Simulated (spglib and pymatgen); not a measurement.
The cell below is in an arbitrary setting: basis, origin, orientation and order of atoms are not standard.

```
CELL_PARAMETERS angstrom
      7.34988    -5.55627     0.01176
     -5.47430     1.42629    12.39841
     -1.07519    -0.18529    -9.14891
ATOMIC_POSITIONS crystal
  As 0.04738 0.73738 0.90799
  As 0.15156 0.23738 0.01217
  Bi 0.44148 0.73738 0.30209
  Bi 0.75746 0.23738 0.61807
  Mg 0.63794 0.62960 0.89077
  Mg 0.24572 0.84516 0.71411
  Mg 0.56100 0.34516 0.02939
  Mg 0.95322 0.12960 0.20605
  O  0.76974 0.32792 0.97089
  O  0.90004 0.88308 0.40635
  O  0.92920 0.14684 0.44927
  O  0.22378 0.99449 0.08439
  O  0.42920 0.64684 0.94927
  O  0.25434 0.59168 0.46925
  O  0.48938 0.49449 0.34999
  O  0.29890 0.09168 0.51381
  O  0.70956 0.48027 0.57017
  O  0.94460 0.38308 0.45091
  O  0.97516 0.98027 0.83577
  O  0.26974 0.82792 0.47089
```

Problem. Determine the space group and list the independent atoms.

Solution. Orthorhombic, point group mmm, Pearson symbol oS40; the primitive cell holds 20 atoms. Sites, in one of the equivalent choices of origin:

Space group Cmcm (No. 63); a = 8.010 Å, b = 12.483 Å, c = 5.468 Å, α = β = γ = 90.00°

```json
[
 {"atom": "Mg", "site": "8g", "symmetry": "..m", "x": "0.1961", "y": "0.0924", "z": "0.2500"},
 {"atom": "Bi", "site": "4c", "symmetry": "m2m", "x": "0.0000", "y": "0.4080", "z": "0.2500"},
 {"atom": "As", "site": "4c", "symmetry": "m2m", "x": "0.0000", "y": "0.1979", "z": "0.7500"},
 {"atom": "O", "site": "8f", "symmetry": "m..", "x": "0.0000", "y": "0.1172", "z": "0.0071"},
 {"atom": "O", "site": "8g", "symmetry": "..m", "x": "0.3229", "y": "0.2277", "z": "0.2500"},
 {"atom": "O", "site": "8e", "symmetry": "2..", "x": "0.3297", "y": "0.0000", "z": "0.0000"}
]
```

The structure is the DFT-relaxed one (GGA, GGA+U or r2SCAN) of Materials Project entry mp-561518. Worked out with spglib and pymatgen to 0.01 Å.
